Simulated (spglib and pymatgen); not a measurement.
## ZrCl in P-3m1

Space group P-3m1 (No. 164); a = b = 3.347 Å, c = 9.568 Å, α = β = 90.00°, γ = 120.00°

```json
[
 {"atom": "Zr", "site": "2d", "symmetry": "3m.", "x": "0.3333", "y": "0.6667", "z": "0.3689"},
 {"atom": "Cl", "site": "2d", "symmetry": "3m.", "x": "0.6667", "y": "0.3333", "z": "0.1810"}
]
```

Problem. Decompose the zone-centre vibrations into irreducible representations and say which are IR or Raman active.

Solution. Point group -3m, 4 atoms in the primitive cell, 12 modes. Γ = 2A1g + 2Eg + 2A2u + 2Eu. Acoustic: A2u + Eu. IR active: A2u + Eu. Raman active: 2A1g + 2Eg. Silent: none. (Labels as in phonopy's character tables, standard setting.)

Structure: Materials Project mp-1067974, relaxed with DFT. Worked out with spglib and pymatgen to 0.01 Å.
